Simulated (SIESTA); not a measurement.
How far to go with the SCF threshold: AlN (Fm-3m, 2 atoms in the cell)

```yaml
crystal:
  lattice:
    - [0.00000, 2.04469, 2.04469]
    - [2.04469, 0.00000, 2.04469]
    - [2.04469, 2.04469, 0.00000]
  atoms:
    - { symbol: Al, position: [0.50000, 0.50000, 0.50000] }
    - { symbol: N, position: [0.00000, 0.00000, 0.00000] }
```

Level of theory: LDA PW92, numerical atomic orbitals TZP, PseudoDojo LDA standard norm-conserving potentials (rewritten from UPF to PSML) run with SIESTA.

Base settings: XC.functional = LDA; XC.authors = PW92; potentials = PseudoDojo LDA standard; PAO.BasisSize = TZP; PAO.EnergyShift = 0.01 Ry; MeshCutoff = 350 Ry; kgrid.MonkhorstPack = 5 5 5; OccupationFunction = FD; ElectronicTemperature = 10 K; MaxSCFIterations = 150.

In this ladder: SCF.DM.Tolerance = default; SCF.DM.Converge = false; SCF.H.Converge = false; SCF.FreeE.Converge = true.

The mesh stays at the base's, so the ladder's end is converged at best in this setting alone.

Only quantities that move along the ladder and can be compared are tabulated.

The starting cell comes from a database of computed structures (which also holds hypothetical and non-ambient phases and stackings), without a prior relaxation at this level. Its lattice was rescaled by up to half a per cent. Values carry the incompleteness of an atom-centred basis. In the base run, with a pressure of about -14 GPa the cell is away from its equilibrium volume at this level. Another mesh or the band path of this cell gives a smaller gap, so this value is not converged in the mesh.

```tsv
SCF.FreeE.Tolerance	pressure (GPa)	gap on the mesh (eV)
1.0E-01 eV	-13.75	4.763
1.0E-02 eV	-13.75	4.763
1.0E-03 eV	-13.75	4.763
1.0E-04 eV	-14.06	4.698
1.0E-05 eV	-14.06	4.698
1.0E-06 eV	-14.06	4.698
1.0E-07 eV	-14.06	4.698
1.0E-08 eV	-14.06	4.698
1.0E-10 eV	-14.06	4.698
1.0E-12 eV	-14.06	4.698
```

Coarsest SCF.FreeE.Tolerance that holds the pressure within 0.05 GPa of the last step, with all finer ones: 1.0E-04 eV; the step before is off by 0.31 GPa.

Coarsest SCF.FreeE.Tolerance that holds the gap on the mesh within 0.05 eV of the last step, with all finer ones: 1.0E-04 eV; the step before is off by 0.065 eV.

Two neighbours can agree and both be off: 1.0E-01 eV and 1.0E-02 eV differ by 0.00 GPa in the pressure, yet lie about 0.31 GPa from the last step.
